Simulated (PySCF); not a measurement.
Gas-phase reaction: 2 GeHF3 ⇌ GeH2F2 + GeF3 + F

Method: PySCF energies plus ideal-gas RRHO corrections (1 bar). † marks an energy on the PBE0/def2-TZVP geometry and frequencies. CCSD(T) freezes the core. Open shells (unrestricted): GeF3 (multiplicity 2), F (multiplicity 2); the rest are closed-shell singlets. Spin-orbit splitting is ignored; it lowers the true energy and changes the entropy of F. Ge: all electrons, no relativistic terms. GeHF3, GeH2F2, GeF3: computed as isolated molecules; such fragments, hydroxides, amides, oligomers or adducts are transient or little studied in the gas. CCSD(T) isn't extrapolated to the basis-set limit.

BLYP/def2-TZVP† gives ΔH°(298 K) = 525 kJ.

Question: What do LDA/def2-TZVP†, CCSD(T)/def2-TZVPP†, ωB97M-V/def2-TZVP† give?

Answer: LDA/def2-TZVP†: 634 kJ; CCSD(T)/def2-TZVPP†: 557 kJ; ωB97M-V/def2-TZVP†: 549 kJ. For scale, ΔH°(298 K) is 525 kJ at this level, 549 kJ at ωB97M-V/def2-TZVP†, and runs from 395 to 634 kJ over the 20 levels computed.
